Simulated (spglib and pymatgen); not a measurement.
Simulated powder pattern, Cu Kα, λ = 1.54184 Å (kinematic, ideal powder, no thermal factors, no anomalous dispersion; the 14 strongest lines at most, above 1 %, up to 2θ = 90°):

| 2θ (°) | I/Imax (%) |
|---|---|
| 30.85 | 21 |
| 34.52 | 100 |
| 34.72 | 36 |
| 39.00 | 28 |
| 43.02 | 28 |
| 43.93 | 26 |
| 49.00 | 11 |
| 54.56 | 13 |
| 56.42 | 18 |
| 60.17 | 16 |
| 63.17 | 17 |
| 71.88 | 11 |
| 73.37 | 11 |
| 74.67 | 11 |

Question: Pick the candidate that matches the pattern.
A) Ho4Ge6Ir7, Im-3m (No. 229), a = b = c = 8.3943 Å, α = β = γ = 90.00°
B) Ho2Fe17C3, R-3m, hexagonal axes (No. 166), a = b = 8.6346 Å, c = 12.4654 Å, α = β = 90.00°, γ = 120.00°
C) HoFeGe2, Cmcm (No. 63), a = 4.1224 Å, b = 16.5816 Å, c = 4.2052 Å, α = β = γ = 90.00°
D) Ho7FeI12, R-3, hexagonal axes (No. 148), a = b = 15.4928 Å, c = 10.7272 Å, α = β = 90.00°, γ = 120.00°

Answer: C, HoFeGe2, Cmcm (No. 63), a = 4.1224 Å, b = 16.5816 Å, c = 4.2052 Å, α = β = γ = 90.00°

Other candidates: Ho4Ge6Ir7, DFT-relaxed, Materials Project mp-1189529; Ho2Fe17C3, DFT-relaxed, Materials Project mp-1190608; Ho7FeI12, DFT-relaxed, Materials Project mp-567566.

The structure is the DFT-relaxed one (GGA, GGA+U or r2SCAN) of Materials Project entry mp-1080783. Worked out with spglib and pymatgen to 0.01 Å.
